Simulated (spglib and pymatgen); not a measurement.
Total pair distribution g(r) of the ideal crystal, all pairs weighted alike, broadened by a Gaussian of σ = 0.08 Å:

(r (Å), g(r)): (1.8, 0.00); (1.9, 0.13); (2.0, 1.30); (2.1, 2.82); (2.2, 1.46); (2.3, 0.81); (2.4, 0.57); (2.5, 0.56); (2.6, 1.80); (2.7, 2.26); (2.8, 1.73); (2.9, 0.50); (3.0, 0.29); (3.1, 1.41); (3.2, 1.64); (3.3, 0.40); (3.4, 0.02); (3.5, 0.00); (3.6, 0.05); (3.7, 0.74); (3.8, 2.38); (3.9, 1.77); (4.0, 0.83); (4.1, 0.82); (4.2, 0.70); (4.3, 1.30); (4.4, 2.07); (4.5, 1.93); (4.6, 1.88); (4.7, 1.55); (4.8, 0.58); (4.9, 0.54); (5.0, 0.25); (5.1, 0.05); (5.2, 0.17); (5.3, 0.43); (5.4, 0.81); (5.5, 1.26); (5.6, 1.61); (5.7, 1.21); (5.8, 1.34); (5.9, 1.23); (6.0, 0.62)

Task: To which candidate does the pair distribution belong?
A. Ho4Zr3O12, P-1 (No. 2), a = 6.2998 Å, b = 6.3427 Å, c = 6.5059 Å, α = 99.84°, β = 98.63°, γ = 99.57°
B. Lu4Zr3O12, P-1 (No. 2), a = 6.2504 Å, b = 6.2589 Å, c = 6.3667 Å, α = 99.64°, β = 99.07°, γ = 99.47°
C. Y4Zr3O12, P-1 (No. 2), a = 6.3243 Å, b = 6.3692 Å, c = 6.5420 Å, α = 99.84°, β = 98.50°, γ = 99.62°
D. La2Zr2O7, Fd-3m, origin choice 1 (No. 227), a = b = c = 10.8070 Å, α = β = γ = 90.00°

Result: D, La2Zr2O7, Fd-3m, origin choice 1 (No. 227), a = b = c = 10.8070 Å, α = β = γ = 90.00°

Other candidates: Ho4Zr3O12, DFT-relaxed, Materials Project mp-1224122; Lu4Zr3O12, DFT-relaxed, Materials Project mp-1222825; Y4Zr3O12, DFT-relaxed, Materials Project mp-1216160.

The structure is the DFT-relaxed one (GGA, GGA+U or r2SCAN) of Materials Project entry mp-4974. Worked out with spglib and pymatgen to 0.01 Å.
